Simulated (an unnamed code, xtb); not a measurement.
One start, two levels: [Ga(Me)2(NH3)]+ (intended: bonds 2 C–Ga, 6 C–H, 1 Ga–N, 3 H–N), every atom displaced at random, sigma 0.10 A.

```xyz
13

Ga    -0.5491     0.1169     0.1991
C     -1.5119     0.6118    -1.4836
H     -0.8561     1.3224    -2.0632
H     -2.5159     1.0228    -1.3004
H     -1.5528    -0.1107    -2.1647
C     -0.0676     0.0716     2.2038
H      0.7741    -0.7516     2.2295
H     -0.9776    -0.4629     2.8073
H      0.1011     1.1137     2.6277
N      1.4481    -0.6010    -0.5877
H      1.6632    -1.5144    -0.9014
H      2.2943    -0.5996     0.0458
H      1.7501    -0.2189    -1.6124
```
Charge +1, spin multiplicity 1.

With GFN2-xTB in xtb the first stationary point (minimum) lies 30.4 kcal/mol below the start; the intended bonds are there; point group C1.

Task: What does PBE0/def2-TZVP, restricted in the unnamed code give from the same start?

Result: The same connectivity: the first stationary point (minimum) lies 39.8 kcal/mol below the start; the intended bonds are there; point group C1.
Distances (Å): Ga1–C2 1.930, Ga1–C6 1.931, Ga1–N10 2.113, C2–H3 1.093, C2–H4 1.090, C2–H5 1.093, C6–H7 1.093, C6–H8 1.090, C6–H9 1.093, N10–H11 1.019, N10–H12 1.018, N10–H13 1.018; angles (°): C2–Ga1–C6 149.3, C2–Ga1–N10 105.4, C6–Ga1–N10 105.3, Ga1–C2–H3 110.2, Ga1–C2–H4 110.7, Ga1–C2–H5 110.5, H3–C2–H4 108.5, H3–C2–H5 108.1, H4–C2–H5 108.7, Ga1–C6–H7 110.5, Ga1–C6–H8 110.7, Ga1–C6–H9 110.2, H7–C6–H8 108.7, H7–C6–H9 108.1 (the first ones only).  Bonds are judged by distance (1.2 times the sum of covalent radii, 1.32 for bridging hydrogen, 1.5 where pieces are held stiffly; atoms across a flat four-ring of two O, N, S or halogen bridges, and doubly bridged s-block atoms, are not joined).
